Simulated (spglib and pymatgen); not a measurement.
Na2RuO3: a form to analyse

Space group C2/m (No. 12); a = 5.356 Å, b = 9.410 Å, c = 5.565 Å, α = 90.00°, β = 108.97°, γ = 90.00°

```json
[
 {"atom": "Na", "site": "4h", "symmetry": "2", "x": "0.5000", "y": "0.1590", "z": "0.5000"},
 {"atom": "Na", "site": "2c", "symmetry": "2/m", "x": "0.5000", "y": "0.5000", "z": "0.5000"},
 {"atom": "Na", "site": "2b", "symmetry": "2/m", "x": "0.0000", "y": "0.5000", "z": "0.0000"},
 {"atom": "Ru", "site": "4g", "symmetry": "2", "x": "0.0000", "y": "0.1652", "z": "0.0000"},
 {"atom": "O", "site": "8j", "symmetry": "1", "x": "0.2620", "y": "0.3195", "z": "0.2061"},
 {"atom": "O", "site": "4i", "symmetry": "m", "x": "0.2070", "y": "0.0000", "z": "0.2117"}
]
```

Task: Which reflections appear in the electron diffraction pattern down [010]?

Result: one of each Friedel pair, out to 0.87 1/Å (kinematic intensities, thin crystal, no double diffraction; above 0.5 % of the strongest):

```tsv
hkl	g (1/Å)	d (Å)	I (%)
001	0.190	5.263	32
2 0 -1	0.378	2.642	7.8
002	0.380	2.631	21
200	0.395	2.533	17
2 0 -2	0.450	2.221	100
201	0.491	2.038	3.4
2 0 -3	0.578	1.729	18
202	0.631	1.585	52
2 0 -4	0.734	1.363	10
4 0 -1	0.750	1.334	4.5
4 0 -2	0.757	1.321	7.1
004	0.760	1.316	28
400	0.790	1.266	32
203	0.792	1.263	11
4 0 -3	0.810	1.235	0.5
401	0.870	1.149	4.4
```

Structure: Materials Project mp-37255, relaxed with DFT. By spglib and pymatgen, symprec 0.01 Å.
